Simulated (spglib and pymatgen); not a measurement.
Space group F-43m (No. 216); a = b = c = 6.7093 Å, α = β = γ = 90.00°

| atom | site | symmetry | x | y | z |
|---|---|---|---|---|---|
| Zr | 4a | -43m | 0.0000 | 0.0000 | 0.0000 |
| Zn | 4d | -43m | 0.7500 | 0.7500 | 0.7500 |
| Ni | 16e | .3m | 0.3759 | 0.3759 | 0.3759 |

Task: What layers does a cut along (111) meet, and what is the surface unit cell?

Result: Surface mesh 4.744 Å × 4.744 Å, angle 120.0°, area 19.49 Å². The stacking repeats (up to a lateral shift) every 3.874 Å. Layers (atoms within 0.1 Å grouped), per mesh:

```json
[
 {"layer": "1", "height (Å)": "0.00", "atoms": "Zr", "gap to next (Å)": "0.49"},
 {"layer": "2", "height (Å)": "0.49", "atoms": "Ni", "gap to next (Å)": "0.47"},
 {"layer": "3", "height (Å)": "0.97", "atoms": "Zn", "gap to next (Å)": "1.45"},
 {"layer": "4", "height (Å)": "2.42", "atoms": "Ni3", "gap to next (Å)": "1.46"}
]
```

The structure is the DFT-relaxed one (GGA, GGA+U or r2SCAN) of Materials Project entry mp-11533. Analysis: spglib and pymatgen, 0.01 Å.
